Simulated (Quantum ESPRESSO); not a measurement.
# Effort and miss along a sweep of K_POINTS: In₂O₃ (Pbca, 40 atoms in the cell)

Cell: a = 5.4208 Å, b = 5.5944 Å, c = 15.6618 Å, α = 90.00°, β = 90.00°, γ = 90.00°.

Method: PBEsol, GBRV 1.5 ultrasoft (PBESOL) pseudopotentials (plane waves; Quantum ESPRESSO).

Base settings: ecutwfc = 40 Ry; ecutrho = 200 Ry; occupations = fixed; potentials = {In: in_pbesol_v1.4.uspp.F.UPF, O: o_pbesol_v1.2.uspp.F.UPF}; K_POINTS = automatic 3 3 1 1 1 1; nbnd = 180; conv_thr = 1e-10 Ry; mixing_beta = 0.5.

Misses are taken against the tightest run, automatic 6 6 2 1 1 1, which need not be fully converged itself. The energy is the free energy per atom.

The count of work is k-points × plane waves × bands × iterations; it is no time, and leaves out set-up, grids and terms that scale otherwise. Core times come from one kind of shared machine and are given to one figure; runs under 30 s give none.

The starting cell comes from a database of computed structures (which also holds hypothetical and non-ambient phases and stackings), without a prior relaxation at this level. Its lattice was rescaled by a random factor within 2.5 % of one. In the base run, with a pressure of about 9 GPa the cell is away from its equilibrium volume at this level.

```
K_POINTS               energy less reference (meV/atom)  largest difference in the force on any atom (eV/Å)  count of work / reference  core time / reference (rough)
---------------------  --------------------------------  --------------------------------------------------  -------------------------  -----------------------------
automatic 1 1 1 1 1 1                            -44.84                                               0.625                       0.12                            0.2
automatic 2 2 1 1 1 1                             -3.23                                               0.028                       0.11                            0.2
automatic 3 3 1 1 1 1                             -0.41                                               0.002                       0.44                            0.5
automatic 4 4 2 1 1 1                             -0.06                                               0.000                       0.44                            0.5
automatic 5 5 2 1 1 1                             -0.01                                               0.000                        1.0                              1
automatic 6 6 2 1 1 1                              0.00                                               0.000                        1.0                              1
```

Coarsest setting among those run that, with all tighter ones, holds the energy within 20 meV/atom of the reference: automatic 2 2 1 1 1 1, off by 3.2 meV/atom; it needs 0.11 of the reference's count of work and about 0.2 of the reference's time.

Coarsest setting among those run that, with all tighter ones, holds the energy within 1 meV/atom of the reference: automatic 3 3 1 1 1 1, off by 0.41 meV/atom; its saving against the reference is no more than about a factor of 2 in time.

The step from automatic 1 1 1 1 1 1 to automatic 4 4 2 1 1 1: it takes the miss in the energy from 45 to 0.06 meV/atom, for 3.7 times the count of work and roughly 3 times the time.
